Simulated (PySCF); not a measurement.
Gas-phase reaction: AlI₃ + 3 HF → 3 HI + Al + 3 F

Energies from PySCF (xtb for GFN2), thermal terms from the rigid-rotor harmonic-oscillator model, ideal gas at 1 bar. 'Table' is the NASA 1993 thermochemical table (part measured, part estimated). † marks an energy on the PBE0/def2-TZVP geometry and frequencies; other levels use their own. CCSD(T) freezes the core. Open shells (unrestricted): Al (multiplicity 2, electronic degeneracy 6), F (multiplicity 2, electronic degeneracy 6); the rest are closed-shell singlets. GFN2 has no spin-polarisation term. Spin-orbit splitting is ignored; it lowers the true energy and changes the entropy of Al, F. I: scalar-relativistic def2 core potential, no spin-orbit coupling. CCSD(T) isn't extrapolated to the basis-set limit; its ΔH°(298 K) is 1501.1 kJ in def2-SVP and 1609.1 kJ in def2-TZVPP. The harmonic model lacks anharmonicity and excited electronic states, which grow with temperature; levels with a mode under 35 cm⁻¹ are left out. Soft modes under 120 cm⁻¹ make the harmonic entropy rough for AlI₃. The table's entry may be an old estimate for AlI₃ (not checked at source).

log10 K (1 bar standard state):

| T (K) | table | BLYP/def2-TZVP† | CCSD(T)/def2-SVP† | CCSD(T)/def2-TZVPP† | GFN2-xTB |
|---|---|---|---|---|---|
| 600 | -125.1 | -117.0 | -111.3 | -120.7 | -120.7 |
| 1000 | -67.2 | -62.3 | -58.9 | -64.6 | -64.6 |
| 1200 | -52.7 | -48.7 | -45.8 | -50.5 | -50.5 |
| 1600 | -34.6 | -31.5 | -29.4 | -32.9 | -32.9 |
| 2000 | -23.7 | -21.2 | -19.5 | -22.3 | -22.4 |
Ten kJ in ΔG° is worth 0.87 decades in K at 600 K and 0.26 at 2000 K.
